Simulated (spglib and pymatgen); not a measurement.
## SmIn2Rh structure problem

```cif
data_In8Rh4Sm4
_chemical_formula_sum 'Sm4 In8 Rh4'
_space_group_name_H-M_alt 'Cmcm'
_space_group_IT_number 63
_space_group_name_Hall '-C 2c 2'
_cell_length_a 4.40655
_cell_length_b 10.17894
_cell_length_c 7.92248
_cell_angle_alpha 90.000
_cell_angle_beta 90.000
_cell_angle_gamma 90.000
loop_
_atom_site_label
_atom_site_type_symbol
_atom_site_symmetry_multiplicity
_atom_site_Wyckoff_symbol
_atom_site_fract_x
_atom_site_fract_y
_atom_site_fract_z
_atom_site_occupancy
Sm1 Sm 4 c 0.00000 0.56747 0.25000 1
In1 In 8 f 0.00000 0.14532 0.55073 1
Rh1 Rh 4 c 0.00000 0.28493 0.25000 1
```

Problem. Compute the powder pattern for Fe Kα radiation (λ = 1.93735 Å).

Solution. Simulated powder pattern, Fe Kα, λ = 1.93735 Å (kinematic, ideal powder, no thermal factors, no anomalous dispersion; the 30 strongest lines at most, above 1 %, up to 2θ = 90°):

```
2θ (°)  I/Imax (%)    hkl
------  ----------  -----
21.94          5.2  (020)
28.31          3.7  (002)
36.10          2.1  (022)
40.04          100  (112)
42.24           22  (130)
44.73           64  (131)
44.75          5.9  (040)
47.13           30  (041)
48.82           24  (023)
51.63           24  (132)
51.96           24  (113)
52.16           38  (200)
53.80           13  (042)
58.56           12  (004)
61.88          8.9  (133)
63.83          3.3  (043)
65.99          4.5  (114)
71.12          3.1  (240)
72.92           17  (241)
74.22           15  (223)
76.80          8.3  (062)
78.23          8.9  (242)
79.55           14  (153)
79.63          2.3  (025)
82.08          3.7  (115)
82.24          9.4  (204)
85.48          1.9  (063)
86.88          3.0  (243)
89.09           18  (170)
```

Structure: Materials Project mp-20666, relaxed with DFT. Worked out with spglib and pymatgen to 0.01 Å.
